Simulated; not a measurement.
Quick settings and what they miss: Mg2Zn (P1, 6 atoms in the cell)

Self-consistent single point.

```yaml
crystal:
  lattice:
    - [4.85597, 0.00000, 0.00000]
    - [0.00000, 1.54752, 7.92648]
    - [0.00000, -1.54752, 7.92648]
  atoms:
    - { symbol: Mg, position: [0.00078, 0.98796, 0.00126] }
    - { symbol: Mg, position: [0.99887, 0.67434, 0.66219] }
    - { symbol: Mg, position: [0.99596, 0.33726, 0.33222] }
    - { symbol: Mg, position: [0.49727, 0.56124, 0.54844] }
    - { symbol: Zn, position: [0.50475, 0.88127, 0.89519] }
    - { symbol: Zn, position: [0.50237, 0.22459, 0.22735] }
```

Computed with r2SCAN, PAW files made with PBE (plane waves).

Base settings: basis.ecutwfc = 500 eV; kpoints.mp_grid.grid = 3 5 5; hamiltonian.xc = r2scan; hamiltonian.pseudopotentials = {kind: paw} (the program's default PAW files); scf.occupations.method = fermi_dirac; scf.occupations.width = 0.1 eV.

Tight run (finer mesh or higher cutoff; not a proven limit): basis.ecutwfc: 500 eV → 700 eV; kpoints.mp_grid.grid: 3 5 5 → 5 7 7; scf.convergence.dr2_threshold: default (1e-07 eV) → 1e-09 eV. It gave Fermi level (on the code's own zero) 7.12 eV; pressure -1.36 GPa; largest force (vector length) 0.175 eV/Å.

Quick runs, as changes from the base:
- A: the base itself
- B: basis.ecutwfc: 500 eV → 250 eV; kpoints.mp_grid.grid: 3 5 5 → 2 2 2; scf.occupations.method: fermi_dirac → methfessel_paxton; scf.occupations.width: 0.1 eV → 0.136 eV; scf.convergence.dr2_threshold: default (1e-07 eV) → 0.001 eV
- C: basis.ecutwfc: 500 eV → 420 eV; kpoints.mp_grid.grid: 3 5 5 → 4 4 4; hamiltonian.xc: r2scan → lda [LDA (PW92)]
- D: basis.ecutwfc: 500 eV → 300 eV; kpoints.mp_grid.grid: 3 5 5 → 1 1 1; scf.occupations.width: 0.1 eV → 0.272 eV; scf.convergence.dr2_threshold: default (1e-07 eV) → 0.001 eV

Energies are extrapolated to zero smearing width, which holds to low order in the width alone.

Dashes: energy of C, another energy zero; count of C, another kind of functional, whose work the count does not hold.

† marks runs with another functional, U, potentials or spin treatment: their distance from the tight run is not a convergence error alone.

The count of work is k-points × plane waves × bands × iterations; it is no time. 

Pressures in the table are the program's without its Pulay estimate, at a fixed set of plane waves; the tight run's value above holds the estimate.

The starting cell comes from a database of computed structures (which also holds hypothetical and non-ambient phases and stackings), without a prior relaxation at this level. Its atoms were displaced at random from the sites of space group no. 38. Without a gap this mesh is coarse (it stands for a supercell whose shortest vector is 15 Å).

```csv
run,energy less tight (meV/atom),pressure less tight (GPa),largest miss in a force vector (eV/Å),count of work / tight
A,7.8,0.09,0.028,0.16
B,604.6,-30.05,0.127,0.0064
C†,–,-2.33,0.050,–
D,-802.6,-8.36,0.461,0.0011
```

Among the runs at the tight run's level, the energy misses run from 7.8 to 802.6 meV/atom.

Left out of this page: 2 runs of the series outside the window shown, repeating another row's setting, or not comparable.

Keys are those of the program.
